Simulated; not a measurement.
Input file for C₄H₅BO₂, SMILES C=CB1OCC1=O, PBE-D3(BJ)/def2-SVP.

Input for the program:
```yaml
crystal:
  periodic: [false, false, false]
  atoms:
    - {symbol: C, position_ang: [2.64513694, -0.25074445, -0.09787689]}
    - {symbol: C, position_ang: [1.58236442, -1.01169122, 0.15947251]}
    - {symbol: B, position_ang: [0.13115654, -0.48863853, 0.11218209]}
    - {symbol: O, position_ang: [-1.03017633, -1.16928768, 0.32782475]}
    - {symbol: C, position_ang: [-1.89749288, -0.04485098, 0.10696466]}
    - {symbol: C, position_ang: [-0.69207171, 0.87161122, -0.16280924]}
    - {symbol: O, position_ang: [-0.64211828, 2.04034430, -0.43336926]}
    - {symbol: H, position_ang: [2.53780998, 0.79032442, -0.35601618]}
    - {symbol: H, position_ang: [3.65383928, -0.63188513, -0.06283009]}
    - {symbol: H, position_ang: [1.74393901, -2.05306859, 0.41335305]}
    - {symbol: H, position_ang: [-2.56055334, -0.21078453, -0.74431484]}
    - {symbol: H, position_ang: [-2.48008158, 0.19420615, 0.99874728]}
basis:
  gaussian:
    orbitals: def2-SVP
hamiltonian:
  xc: pbe
  dispersion: d3bj
relax: {f_tol: 0.002, max_steps: 200}
```

Program output:

```
WARN dft: RAYON_NUM_THREADS=1 ignored (pool sized by the plan → 1); use --threads N
Functional definition: PBE
integrals: 0.06 GiB planned
1362 factors; their error is unknown
mean field: 0.37 GiB planned
mean field evaluation 1: about -8971.5350 eV, gradient 6.5e1 eV
mean field evaluation 2: about -8960.2039 eV, gradient 9.9e1 eV
mean field evaluation 4: about -8981.5707 eV, gradient 6.7e0 eV
mean field evaluation 8: about -8981.6634 eV, gradient 1.8e-1 eV
mean field evaluation 16: about -8981.6036 eV, gradient 2.5e-3 eV
mean field -8981.60357365 eV, -330.0678433822 hartree, gradient 2.1e-5 eV, S^2 0.000000; 0 other end points of the search recorded, 0 dependent functions left out
the calculation of the forces begins
reference -8981.60360681 eV, -330.0678446005 hartree; 25, 25 occupied and 98, 98 virtual orbitals, 1362 factors
relax step   1: F+E_penalty+E_count = -8981.85189817 eV  Δ(F+E_penalty+E_count) = +0.000e0 eV  max|allowed force component| = 1.243e0 eV/Å  Δτ_max = 0.0000 Å  (31 SCF iters, accepted)
these checks for a lower state are left out or cut short: starts, cluster_reference, orbital_swaps, neighbouring_geometries, increment
integrals: 0.06 GiB planned
1362 factors; their error is unknown
mean field: 0.37 GiB planned
mean field -8981.70046760 eV, -330.0714041691 hartree, gradient 1.4e-5 eV, S^2 0.000000; 0 other end points of the search recorded, 0 dependent functions left out
the calculation of the forces begins
reference -8981.70050104 eV, -330.0714053979 hartree; 25, 25 occupied and 98, 98 virtual orbitals, 1362 factors
relax step   2: F+E_penalty+E_count = -8981.94763509 eV  Δ(F+E_penalty+E_count) = -9.574e-2 eV  max|allowed force component| = 5.646e-1 eV/Å  Δτ_max = 0.0374 Å  (34 SCF iters, accepted)
these checks for a lower state are left out or cut short: starts, cluster_reference, orbital_swaps, neighbouring_geometries, increment
integrals: 0.06 GiB planned
1362 factors; their error is unknown
mean field: 0.37 GiB planned
mean field evaluation 32: about -8981.7153 eV, gradient 2.0e-3 eV
mean field -8981.71531391 eV, -330.0719497608 hartree, gradient 1.5e-5 eV, S^2 0.000000; 0 other end points of the search recorded, 0 dependent functions left out
the calculation of the forces begins
reference -8981.71534741 eV, -330.0719509921 hartree; 25, 25 occupied and 98, 98 virtual orbitals, 1362 factors
relax step   3: F+E_penalty+E_count = -8981.96246689 eV  Δ(F+E_penalty+E_count) = -1.483e-2 eV  max|allowed force component| = 9.915e-2 eV/Å  Δτ_max = 0.0353 Å  (33 SCF iters, accepted)
these checks for a lower state are left out or cut short: starts, cluster_reference, orbital_swaps, neighbouring_geometries, increment
integrals: 0.06 GiB planned
1362 factors; their error is unknown
mean field: 0.37 GiB planned
mean field -8981.71590557 eV, -330.0719715040 hartree, gradient 1.4e-5 eV, S^2 0.000000; 0 other end points of the search recorded, 0 dependent functions left out
the calculation of the forces begins
reference -8981.71593906 eV, -330.0719727347 hartree; 25, 25 occupied and 98, 98 virtual orbitals, 1362 factors
relax step   4: F+E_penalty+E_count = -8981.96335928 eV  Δ(F+E_penalty+E_count) = -8.924e-4 eV  max|allowed force component| = 5.878e-2 eV/Å  Δτ_max = 0.0157 Å  (34 SCF iters, accepted)
these checks for a lower state are left out or cut short: starts, cluster_reference, orbital_swaps, neighbouring_geometries, increment
integrals: 0.06 GiB planned
1362 factors; their error is unknown
mean field: 0.37 GiB planned
mean field -8981.71542679 eV, -330.0719539091 hartree, gradient 1.3e-5 eV, S^2 0.000000; 0 other end points of the search recorded, 0 dependent functions left out
the calculation of the forces begins
reference -8981.71546025 eV, -330.0719551389 hartree; 25, 25 occupied and 98, 98 virtual orbitals, 1362 factors
relax step   5: F+E_penalty+E_count = -8981.96412851 eV  Δ(F+E_penalty+E_count) = -7.692e-4 eV  max|allowed force component| = 8.379e-2 eV/Å  Δτ_max = 0.0588 Å  (33 SCF iters, accepted)
these checks for a lower state are left out or cut short: starts, cluster_reference, orbital_swaps, neighbouring_geometries, increment
integrals: 0.06 GiB planned
1362 factors; their error is unknown
mean field: 0.37 GiB planned
mean field -8981.71423484 eV, -330.0719101059 hartree, gradient 1.4e-5 eV, S^2 0.000000; 0 other end points of the search recorded, 0 dependent functions left out
the calculation of the forces begins
reference -8981.71426831 eV, -330.0719113359 hartree; 25, 25 occupied and 98, 98 virtual orbitals, 1362 factors
relax step   6: F+E_penalty+E_count = -8981.96345250 eV  Δ(F+E_penalty+E_count) = +6.760e-4 eV  max|allowed force component| = 1.262e-1 eV/Å  Δτ_max = 0.0287 Å  (33 SCF iters, rejected (line search))
these checks for a lower state are left out or cut short: starts, cluster_reference, orbital_swaps, neighbouring_geometries, increment
integrals: 0.06 GiB planned
1362 factors; their error is unknown
mean field: 0.37 GiB planned
mean field -8981.71588551 eV, -330.0719707669 hartree, gradient 1.2e-5 eV, S^2 0.000000; 0 other end points of the search recorded, 0 dependent functions left out
the calculation of the forces begins
reference -8981.71591897 eV, -330.0719719964 hartree; 25, 25 occupied and 98, 98 virtual orbitals, 1362 factors
relax step   7: F+E_penalty+E_count = -8981.96455831 eV  Δ(F+E_penalty+E_count) = -4.298e-4 eV  max|allowed force component| = 8.034e-2 eV/Å  Δτ_max = 0.0072 Å  (34 SCF iters, accepted)
these checks for a lower state are left out or cut short: starts, cluster_reference, orbital_swaps, neighbouring_geometries, increment
integrals: 0.06 GiB planned
1362 factors; their error is unknown
mean field: 0.37 GiB planned
mean field evaluation 64: about -8981.7798 eV, gradient 3.6e-4 eV
mean field -8981.71604069 eV, -330.0719764697 hartree, gradient 1.3e-5 eV, S^2 0.000000; 0 other end points of the search recorded, 0 dependent functions left out
the calculation of the forces begins
reference -8981.71607415 eV, -330.0719776991 hartree; 25, 25 occupied and 98, 98 virtual orbitals, 1362 factors
relax step   8: F+E_penalty+E_count = -8981.96475633 eV  Δ(F+E_penalty+E_count) = -1.980e-4 eV  max|allowed force component| = 1.412e-2 eV/Å  Δτ_max = 0.0031 Å  (35 SCF iters, accepted)
these checks for a lower state are left out or cut short: starts, cluster_reference, orbital_swaps, neighbouring_geometries, increment
integrals: 0.06 GiB planned
1362 factors; their error is unknown
mean field: 0.37 GiB planned
mean field -8981.71608938 eV, -330.0719782590 hartree, gradient 9.7e-6 eV, S^2 0.000000; 0 other end points of the search recorded, 0 dependent functions left out
the calculation of the forces begins
reference -8981.71612285 eV, -330.0719794890 hartree; 25, 25 occupied and 98, 98 virtual orbitals, 1362 factors
relax step   9: F+E_penalty+E_count = -8981.96475023 eV  Δ(F+E_penalty+E_count) = +6.102e-6 eV  max|allowed force component| = 2.358e-2 eV/Å  Δτ_max = 0.0024 Å  (26 SCF iters, rejected (line search))
these checks for a lower state are left out or cut short: starts, cluster_reference, orbital_swaps, neighbouring_geometries, increment
integrals: 0.06 GiB planned
1362 factors; their error is unknown
mean field: 0.37 GiB planned
mean field -8981.71607092 eV, -330.0719775806 hartree, gradient 2.2e-5 eV, S^2 0.000000; 0 other end points of the search recorded, 0 dependent functions left out
the calculation of the forces begins
reference -8981.71610438 eV, -330.0719788103 hartree; 25, 25 occupied and 98, 98 virtual orbitals, 1362 factors
relax step  10: F+E_penalty+E_count = -8981.96476686 eV  Δ(F+E_penalty+E_count) = -1.053e-5 eV  max|allowed force component| = 2.826e-3 eV/Å  Δτ_max = 0.0012 Å  (24 SCF iters, accepted)
these checks for a lower state are left out or cut short: starts, cluster_reference, orbital_swaps, neighbouring_geometries, increment
integrals: 0.06 GiB planned
1362 factors; their error is unknown
mean field: 0.37 GiB planned
mean field -8981.71607927 eV, -330.0719778874 hartree, gradient 3.9e-5 eV, S^2 0.000000; 0 other end points of the search recorded, 0 dependent functions left out
the calculation of the forces begins
reference -8981.71611273 eV, -330.0719791170 hartree; 25, 25 occupied and 98, 98 virtual orbitals, 1362 factors
relax step  11: F+E_penalty+E_count = -8981.96476728 eV  Δ(F+E_penalty+E_count) = -4.202e-7 eV  max|allowed force component| = 1.074e-3 eV/Å  Δτ_max = 0.0004 Å  (21 SCF iters, accepted)
integrals: 0.06 GiB planned
1362 factors; their error is unknown
mean field: 0.37 GiB planned
mean field evaluation 96: about -8981.7826 eV, gradient 2.2e-1 eV
mean field -8981.71607927 eV, -330.0719778874 hartree, gradient 3.9e-5 eV, S^2 0.000000; 1 other end points of the search recorded, 0 dependent functions left out
the calculation of the forces begins
reference -8981.71611273 eV, -330.0719791170 hartree; 25, 25 occupied and 98, 98 virtual orbitals, 1362 factors
Total energy: -8981.96480074 eV, -330.0811182330 hartree
Atom 0 at     2.611327    -0.227939    -0.092856 Å, force    -0.000015     0.000229     0.000152 eV/Å
Atom 1 at     1.583050    -1.071769     0.165468 Å, force    -0.000542    -0.000008     0.000059 eV/Å
Atom 2 at     0.144760    -0.534476     0.116176 Å, force     0.000369    -0.000006    -0.000071 eV/Å
Atom 3 at    -1.050438    -1.192799     0.339489 Å, force    -0.000645     0.000009     0.000055 eV/Å
Atom 4 at    -1.911386    -0.024958     0.107598 Å, force    -0.000035    -0.001074     0.000277 eV/Å
Atom 5 at    -0.653870     0.858946    -0.173171 Å, force     0.000008     0.000569    -0.000189 eV/Å
Atom 6 at    -0.527173     2.027604    -0.459815 Å, force     0.000104     0.000226     0.000020 eV/Å
Atom 7 at     2.423849     0.832539    -0.336030 Å, force     0.000275     0.000047    -0.000169 eV/Å
Atom 8 at     3.667092    -0.548988    -0.074174 Å, force     0.000047    -0.000125    -0.000019 eV/Å
Atom 9 at     1.800090    -2.128302     0.406128 Å, force     0.000113    -0.000027    -0.000037 eV/Å
Atom 10 at    -2.596487    -0.188475    -0.752141 Å, force     0.000181     0.000115     0.000175 eV/Å
Atom 11 at    -2.499061     0.234152     1.014656 Å, force     0.000138     0.000044    -0.000253 eV/Å
Dipole moment:     0.066465    -0.221718     0.049445 e Å
```

Self-consistency was reached.
